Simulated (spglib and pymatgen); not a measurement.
## K$_{3}$LiSi$_{4}$ structure problem

Space group Pnma (No. 62); a = 7.6738 Å, b = 9.7898 Å, c = 12.2952 Å, α = 90.00°, β = 90.00°, γ = 90.00°

```json
[
 {"atom": "K", "site": "4c", "symmetry": ".m.", "x": "0.1553", "y": "0.2500", "z": "0.1011"},
 {"atom": "K", "site": "8d", "symmetry": "1", "x": "0.1540", "y": "0.0548", "z": "0.8065"},
 {"atom": "Li", "site": "4b", "symmetry": "-1", "x": "0.0000", "y": "0.0000", "z": "0.5000"},
 {"atom": "Si", "site": "4c", "symmetry": ".m.", "x": "0.1388", "y": "0.2500", "z": "0.3993"},
 {"atom": "Si", "site": "8d", "symmetry": "1", "x": "0.2155", "y": "0.6285", "z": "0.0480"},
 {"atom": "Si", "site": "4c", "symmetry": ".m.", "x": "0.0115", "y": "0.2500", "z": "0.5827"}
]
```

Problem. Which reflections appear in the electron diffraction pattern down [100]?

Solution. one of each Friedel pair, out to 0.41 1/Å (kinematic intensities, thin crystal, no double diffraction; above 0.5 % of the strongest):

```tsv
hkl	g (1/Å)	d (Å)	I (%)
011	0.131	7.659	4.0
0 1 -1	0.131	7.659	4.0
002	0.163	6.148	43
020	0.204	4.895	20
022	0.261	3.829	72
0 2 -2	0.261	3.829	72
013	0.265	3.780	1.2
0 1 -3	0.265	3.780	1.2
031	0.317	3.154	100
0 3 -1	0.317	3.154	100
004	0.325	3.074	7.9
024	0.384	2.603	59
0 2 -4	0.384	2.603	59
033	0.392	2.553	8.8
0 3 -3	0.392	2.553	8.8
040	0.409	2.447	25
```

Coordinates from mp-28316 of the Materials Project (computed, not measured). Analysis: spglib and pymatgen, 0.01 Å.
